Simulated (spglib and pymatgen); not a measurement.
Space group I4/mmm (No. 139); a = b = 4.1995 Å, c = 8.2161 Å, α = β = γ = 90.00°

| atom | site | symmetry | x | y | z |
|---|---|---|---|---|---|
| Cd | 2a | 4/mmm | 0.0000 | 0.0000 | 0.0000 |
| Au | 4d | -4m2 | 0.0000 | 0.5000 | 0.2500 |
| Au | 2b | 4/mmm | 0.0000 | 0.0000 | 0.5000 |

Expand the sites to the full conventional cell.

8 atoms, in fractional coordinates:

```
atom       x       y       z
----  ------  ------  ------
Cd    0.0000  0.0000  0.0000
Cd    0.5000  0.5000  0.5000
Au    0.0000  0.5000  0.2500
Au    0.0000  0.5000  0.7500
Au    0.5000  0.0000  0.2500
Au    0.5000  0.0000  0.7500
Au    0.0000  0.0000  0.5000
Au    0.5000  0.5000  0.0000
```

Structure: Materials Project mp-1183643, relaxed with DFT. Analysis: spglib and pymatgen, 0.01 Å.
